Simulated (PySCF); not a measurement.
C₄H₁₄AlN, triplet, geometry from GFN2-xTB (such geometries of metal compounds can be far from the true shape) (a higher spin typed on purpose: for a closed-shell molecule this is an excited state); CAMB3LYP/3-21G in PySCF.

Here is a job for PySCF.
```python
from pyscf import gto, scf, dft

mol = gto.Mole()
mol.atom = '''
    Al    1.26522483   -0.09768023    1.35069104
    H     0.96269110   -1.68363731    1.24854830
    H     2.76599797   -0.44413377    0.62153364
    H     2.33581031    1.11430550    0.53148215
    C    -1.98319908   -0.40032117    0.86784726
    C    -1.16589855   -0.69906139   -0.37784145
    N     0.03266084    0.13266517   -0.48253855
    C     0.85102880   -0.35309999   -1.58008628
    C    -0.31110275    1.52771331   -0.69875170
    H    -1.30145698   -0.36783149    1.72463916
    H    -2.50903594    0.54848592    0.79559903
    H    -2.71631998   -1.18700835    1.02406371
    H    -0.82274197   -1.73413215   -0.32102100
    H    -1.78476675   -0.58776105   -1.28214376
    H     1.19461224   -1.35863238   -1.34003334
    H     1.72395345    0.28686064   -1.68980496
    H     0.29735809   -0.37478621   -2.52589938
    H    -0.92675759    1.66126393   -1.59591760
    H    -0.84740729    1.91202951    0.16711028
    H     0.60654401    2.10477956   -0.80637713
'''
mol.basis = '3-21g'
mol.spin = 2
mol.verbose = 4
mol.build()

mf = dft.UKS(mol)
mf.xc = 'camb3lyp'
mf.diis = False
mf.max_cycle = 100
mf.kernel()
```

Question: Write the output that PySCF gives for this input, abridged.

Answer: 
```
PySCF version 2.14.0

[INPUT] verbose = 4
[INPUT] num. atoms = 20
[INPUT] num. electrons = 58
[INPUT] charge = 0
[INPUT] spin (= nelec alpha-beta = 2S) = 2
[INPUT] symmetry False subgroup None
[INPUT] Mole.unit = angstrom
[INPUT] Symbol           X                Y                Z      unit          X                Y                Z       unit  Magmom
[...]
nuclear repulsion = 328.372130805198
number of shells = 60
number of NR pGTOs = 144
number of NR cGTOs = 86
basis = 3-21g
ecp = {}

******** <class 'pyscf.dft.uks.UKS'> ********
method = UKS
initial guess = minao
damping factor = 0
level_shift factor = 0
DIIS disabled
SCF conv_tol = 1e-09
SCF conv_tol_grad = None
SCF max_cycles = 100
direct_scf = True
direct_scf_tol = 1e-13
number electrons alpha = 30  beta = 28
XC library pyscf.dft.libxc version 7.1.2
    S. Lehtola, C. Steigemann, M. J. T. Oliveira, and M. A. L. Marques,  SoftwareX 7, 1–5 (2018)
XC functionals = camb3lyp
    T. Yanai, D. P. Tew, and N. C. Handy,  Chem. Phys. Lett. 393, 51 (2004)
radial grids:
    Treutler-Ahlrichs [JCP 102, 346 (1995); DOI:10.1063/1.469408] (M4) radial grids

becke partition: Becke, JCP 88, 2547 (1988); DOI:10.1063/1.454033
pruning grids: <function nwchem_prune>
grids dens level: 3
symmetrized grids: False
atomic radii adjust function: <function treutler_atomic_radii_adjust>
small_rho_cutoff = 0
Set gradient conv threshold to 3.16228e-05
tot grids = 226872
init E= -455.476818130164

cycle= 1 E= -455.20409794298  delta_E= 0.273  |g|= 0.172  |ddm|= 2.72
cycle= 2 E= -455.223872822067  delta_E= -0.0198  |g|= 0.112  |ddm|= 0.391
cycle= 3 E= -455.224492149805  delta_E= -0.000619  |g|= 0.117  |ddm|= 0.199
cycle= 4 E= -455.223117491089  delta_E= 0.00137  |g|= 0.134  |ddm|= 0.205
cycle= 5 E= -455.220483369128  delta_E= 0.00263  |g|= 0.155  |ddm|= 0.236
cycle= 6 E= -455.216473075932  delta_E= 0.00401  |g|= 0.188  |ddm|= 0.277
cycle= 7 E= -455.210194844934  delta_E= 0.00628  |g|= 0.222  |ddm|= 0.334
cycle= 8 E= -455.201168691198  delta_E= 0.00903  |g|= 0.274  |ddm|= 0.398
cycle= 9 E= -455.187056344757  delta_E= 0.0141  |g|= 0.323  |ddm|= 0.487
cycle= 10 E= -455.167181774333  delta_E= 0.0199  |g|= 0.405  |ddm|= 0.582
cycle= 11 E= -455.135040171924  delta_E= 0.0321  |g|= 0.473  |ddm|= 0.72
cycle= 12 E= -455.090603774315  delta_E= 0.0444  |g|= 0.607  |ddm|= 0.858
cycle= 13 E= -455.012806999586  delta_E= 0.0778  |g|= 0.701  |ddm|= 1.08
cycle= 14 E= -454.90803267353  delta_E= 0.105  |g|= 0.927  |ddm|= 1.28
cycle= 15 E= -454.68149329396  delta_E= 0.227  |g|= 1.06  |ddm|= 1.67
cycle= 16 E= -454.390486701433  delta_E= 0.291  |g|= 1.49  |ddm|=    2
cycle= 17 E= -453.390198150364  delta_E=    1  |g|= 1.69  |ddm|= 2.74

cycle= 18 E= -449.678104702233  delta_E= 3.71  |g|= 3.16  |ddm|= 4.66

cycle= 19 E= -432.858846080947  delta_E= 16.8  |g|= 3.44  |ddm|=   13

cycle= 20 E= -405.903427393537  delta_E=   27  |g|= 7.12  |ddm|=   16

cycle= 21 E= -364.592599890765  delta_E= 41.3  |g|= 4.82  |ddm|= 30.8

cycle= 22 E= -322.11991040601  delta_E= 42.5  |g|= 8.78  |ddm|= 32.1

cycle= 23 E= -359.670552171265  delta_E= -37.6  |g|= 5.01  |ddm|= 33.4

cycle= 24 E= -290.53342565732  delta_E= 69.1  |g|= 7.39  |ddm|= 34.9

cycle= 25 E= -361.096031064223  delta_E= -70.6  |g|= 5.02  |ddm|= 32.2

cycle= 26 E= -290.776978887256  delta_E= 70.3  |g|= 7.39  |ddm|= 32.1

cycle= 27 E= -361.171659200724  delta_E= -70.4  |g|=    5  |ddm|=   32

cycle= 28 E= -290.796536622166  delta_E= 70.4  |g|= 7.38  |ddm|=   32

cycle= 29 E= -361.182199136071  delta_E= -70.4  |g|=    5  |ddm|=   32

cycle= 30 E= -290.799033060298  delta_E= 70.4  |g|= 7.38  |ddm|=   32

cycle= 31 E= -361.183781955083  delta_E= -70.4  |g|=    5  |ddm|=   32

cycle= 32 E= -290.799392309673  delta_E= 70.4  |g|= 7.38  |ddm|=   32

cycle= 33 E= -361.184017757197  delta_E= -70.4  |g|=    5  |ddm|=   32

cycle= 34 E= -290.799445274511  delta_E= 70.4  |g|= 7.38  |ddm|=   32

cycle= 35 E= -361.184052796026  delta_E= -70.4  |g|=    5  |ddm|=   32

[...]

cycle= 47 E= -361.184058906662  delta_E= -70.4  |g|=    5  |ddm|=   32

cycle= 48 E= -290.799454492277  delta_E= 70.4  |g|= 7.38  |ddm|=   32

cycle= 49 E= -361.184058906718  delta_E= -70.4  |g|=    5  |ddm|=   32

cycle= 50 E= -290.799454492288  delta_E= 70.4  |g|= 7.38  |ddm|=   32

cycle= 51 E= -361.184058906727  delta_E= -70.4  |g|=    5  |ddm|=   32

cycle= 52 E= -290.799454492293  delta_E= 70.4  |g|= 7.38  |ddm|=   32

cycle= 53 E= -361.184058906729  delta_E= -70.4  |g|=    5  |ddm|=   32

cycle= 54 E= -290.799454492293  delta_E= 70.4  |g|= 7.38  |ddm|=   32

cycle= 55 E= -361.184058906724  delta_E= -70.4  |g|=    5  |ddm|=   32

cycle= 56 E= -290.799454492293  delta_E= 70.4  |g|= 7.38  |ddm|=   32

cycle= 57 E= -361.184058906728  delta_E= -70.4  |g|=    5  |ddm|=   32

cycle= 58 E= -290.79945449229  delta_E= 70.4  |g|= 7.38  |ddm|=   32

cycle= 59 E= -361.184058906728  delta_E= -70.4  |g|=    5  |ddm|=   32

cycle= 60 E= -290.799454492291  delta_E= 70.4  |g|= 7.38  |ddm|=   32

cycle= 61 E= -361.184058906725  delta_E= -70.4  |g|=    5  |ddm|=   32

cycle= 62 E= -290.799454492291  delta_E= 70.4  |g|= 7.38  |ddm|=   32

cycle= 63 E= -361.184058906727  delta_E= -70.4  |g|=    5  |ddm|=   32

cycle= 64 E= -290.799454492293  delta_E= 70.4  |g|= 7.38  |ddm|=   32

cycle= 65 E= -361.184058906727  delta_E= -70.4  |g|=    5  |ddm|=   32

cycle= 66 E= -290.799454492292  delta_E= 70.4  |g|= 7.38  |ddm|=   32

cycle= 67 E= -361.184058906727  delta_E= -70.4  |g|=    5  |ddm|=   32

cycle= 68 E= -290.79945449229  delta_E= 70.4  |g|= 7.38  |ddm|=   32

cycle= 69 E= -361.184058906729  delta_E= -70.4  |g|=    5  |ddm|=   32

cycle= 70 E= -290.799454492291  delta_E= 70.4  |g|= 7.38  |ddm|=   32

cycle= 71 E= -361.184058906726  delta_E= -70.4  |g|=    5  |ddm|=   32

cycle= 72 E= -290.799454492291  delta_E= 70.4  |g|= 7.38  |ddm|=   32

cycle= 73 E= -361.184058906727  delta_E= -70.4  |g|=    5  |ddm|=   32

cycle= 74 E= -290.799454492291  delta_E= 70.4  |g|= 7.38  |ddm|=   32

cycle= 75 E= -361.184058906728  delta_E= -70.4  |g|=    5  |ddm|=   32

cycle= 76 E= -290.799454492292  delta_E= 70.4  |g|= 7.38  |ddm|=   32

cycle= 77 E= -361.184058906726  delta_E= -70.4  |g|=    5  |ddm|=   32

cycle= 78 E= -290.799454492293  delta_E= 70.4  |g|= 7.38  |ddm|=   32

cycle= 79 E= -361.184058906725  delta_E= -70.4  |g|=    5  |ddm|=   32

cycle= 80 E= -290.79945449229  delta_E= 70.4  |g|= 7.38  |ddm|=   32

cycle= 81 E= -361.184058906726  delta_E= -70.4  |g|=    5  |ddm|=   32

cycle= 82 E= -290.79945449229  delta_E= 70.4  |g|= 7.38  |ddm|=   32

cycle= 83 E= -361.184058906724  delta_E= -70.4  |g|=    5  |ddm|=   32

cycle= 84 E= -290.79945449229  delta_E= 70.4  |g|= 7.38  |ddm|=   32

cycle= 85 E= -361.184058906724  delta_E= -70.4  |g|=    5  |ddm|=   32

cycle= 86 E= -290.799454492292  delta_E= 70.4  |g|= 7.38  |ddm|=   32

cycle= 87 E= -361.184058906726  delta_E= -70.4  |g|=    5  |ddm|=   32

cycle= 88 E= -290.799454492292  delta_E= 70.4  |g|= 7.38  |ddm|=   32

cycle= 89 E= -361.184058906726  delta_E= -70.4  |g|=    5  |ddm|=   32

cycle= 90 E= -290.799454492292  delta_E= 70.4  |g|= 7.38  |ddm|=   32

cycle= 91 E= -361.184058906728  delta_E= -70.4  |g|=    5  |ddm|=   32

cycle= 92 E= -290.799454492292  delta_E= 70.4  |g|= 7.38  |ddm|=   32

cycle= 93 E= -361.184058906726  delta_E= -70.4  |g|=    5  |ddm|=   32

cycle= 94 E= -290.799454492292  delta_E= 70.4  |g|= 7.38  |ddm|=   32

cycle= 95 E= -361.184058906725  delta_E= -70.4  |g|=    5  |ddm|=   32

cycle= 96 E= -290.799454492292  delta_E= 70.4  |g|= 7.38  |ddm|=   32

cycle= 97 E= -361.184058906728  delta_E= -70.4  |g|=    5  |ddm|=   32

cycle= 98 E= -290.799454492291  delta_E= 70.4  |g|= 7.38  |ddm|=   32

cycle= 99 E= -361.184058906728  delta_E= -70.4  |g|=    5  |ddm|=   32

cycle= 100 E= -290.79945449229  delta_E= 70.4  |g|= 7.38  |ddm|=   32
SCF not converged.
SCF energy = -290.79945449229 after 100 cycles  <S^2> = 2.0004169  2S+1 = 3.0002779
```

Convergence was not reached.
